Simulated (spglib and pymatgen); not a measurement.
Sr(SiPd)₂ in I4/mmm

Space group I4/mmm (No. 139); a = b = 4.304 Å, c = 10.000 Å, α = β = γ = 90.00°

```csv
atom,site,symmetry,x,y,z
Sr,2a,4/mmm,0.0000,0.0000,0.0000
Si,4e,4mm,0.0000,0.0000,0.3736
Pd,4d,-4m2,0.0000,0.5000,0.2500
```

Question: Generate every atomic position in the conventional cell.

Answer: 10 atoms, in fractional coordinates:

```
atom       x       y       z
----  ------  ------  ------
Sr    0.0000  0.0000  0.0000
Sr    0.5000  0.5000  0.5000
Si    0.0000  0.0000  0.3736
Si    0.0000  0.0000  0.6264
Si    0.5000  0.5000  0.1264
Si    0.5000  0.5000  0.8736
Pd    0.0000  0.5000  0.2500
Pd    0.0000  0.5000  0.7500
Pd    0.5000  0.0000  0.2500
Pd    0.5000  0.0000  0.7500
```

Coordinates from mp-568402 of the Materials Project (computed, not measured). Worked out with spglib and pymatgen to 0.01 Å.
